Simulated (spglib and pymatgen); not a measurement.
**Sr(ScTe2)2 in Pnma**

Space group Pnma (No. 62); a = 13.2802 Å, b = 4.2618 Å, c = 15.4648 Å, α = β = γ = 90.00°

| atom | site | symmetry | x | y | z |
|---|---|---|---|---|---|
| Sr | 4c | .m. | 0.2382 | 0.2500 | 0.6732 |
| Sc | 4c | .m. | 0.0536 | 0.2500 | 0.8882 |
| Sc | 4c | .m. | 0.0842 | 0.2500 | 0.4058 |
| Te | 4c | .m. | 0.0926 | 0.2500 | 0.0734 |
| Te | 4c | .m. | 0.2983 | 0.2500 | 0.3427 |
| Te | 4c | .m. | 0.3764 | 0.2500 | 0.0321 |
| Te | 4c | .m. | 0.0318 | 0.7500 | 0.2858 |

Problem. Expand the sites to the full conventional cell.

Solution. 28 atoms, in fractional coordinates:

```csv
atom,x,y,z
Sr,0.2382,0.2500,0.6732
Sr,0.2618,0.7500,0.1732
Sr,0.7382,0.2500,0.8268
Sr,0.7618,0.7500,0.3268
Sc,0.0536,0.2500,0.8882
Sc,0.4464,0.7500,0.3882
Sc,0.5536,0.2500,0.6118
Sc,0.9464,0.7500,0.1118
Sc,0.0842,0.2500,0.4058
Sc,0.4158,0.7500,0.9058
Sc,0.5842,0.2500,0.0942
Sc,0.9158,0.7500,0.5942
Te,0.0926,0.2500,0.0734
Te,0.4074,0.7500,0.5734
Te,0.5926,0.2500,0.4266
Te,0.9074,0.7500,0.9266
Te,0.2017,0.7500,0.8427
Te,0.2983,0.2500,0.3427
Te,0.7017,0.7500,0.6573
Te,0.7983,0.2500,0.1573
Te,0.1236,0.7500,0.5321
Te,0.3764,0.2500,0.0321
Te,0.6236,0.7500,0.9679
Te,0.8764,0.2500,0.4679
Te,0.0318,0.7500,0.2858
Te,0.4682,0.2500,0.7858
Te,0.5318,0.7500,0.2142
Te,0.9682,0.2500,0.7142
```

Coordinates from mp-18660 of the Materials Project (computed, not measured). By spglib and pymatgen, symprec 0.01 Å.
